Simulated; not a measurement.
Job for Br₃Si, SMILES Br[Si](Br)Br, multiplicity 2, PBE0/def2-SVPD. The structure is a stationary point at B3LYP-D3(BJ)/def2-SVP. The isomer is the one that the SMILES or the coordinates give; other isomers of the formula were not compared.

Input for the program:
```yaml
crystal:
  periodic: [false, false, false]
  atoms:
    - {symbol: Br, position_ang: [1.83651077, 1.06030999, -0.08660047]}
    - {symbol: Si, position_ang: [0.00000000, -0.00000000, 0.64950351]}
    - {symbol: Br, position_ang: [-1.83651077, 1.06030999, -0.08660047]}
    - {symbol: Br, position_ang: [0.00000000, -2.12061997, -0.08660047]}
basis:
  gaussian:
    orbitals: def2-SVPD
hamiltonian:
  xc: {name: PBE0}
magnetization: {spin_polarized: true, initial_magnetization: 1}
```

Log of the run:

```
Functional definition: PBE0
integrals: 0.14 GiB planned
1409 factors; integrals over basis functions are off by at most 6.3e-4 eV
mean field: 1.98 GiB planned
mean field evaluation 1: about -217963.4387 eV, gradient 9.4e0 eV
mean field evaluation 2: about -217963.0951 eV, gradient 1.2e1 eV
mean field evaluation 4: about -217964.0648 eV, gradient 3.7e-1 eV
mean field evaluation 8: about -217964.0856 eV, gradient 3.6e-2 eV
mean field evaluation 16: about -217964.0856 eV, gradient 3.4e-5 eV
mean field -217964.08561397 eV, -8010.0324049497 hartree, gradient 3.4e-5 eV, S^2 0.753337; 0 other end points of the search recorded, 0 dependent functions left out
reference -217964.08566026 eV, -8010.0324066511 hartree; 60, 59 occupied and 87, 88 virtual orbitals, 1409 factors
Total energy: -217964.08566026 eV, -8010.0324066511 hartree
```

Self-consistency was reached.

Cost: around 21 core-seconds (rough).
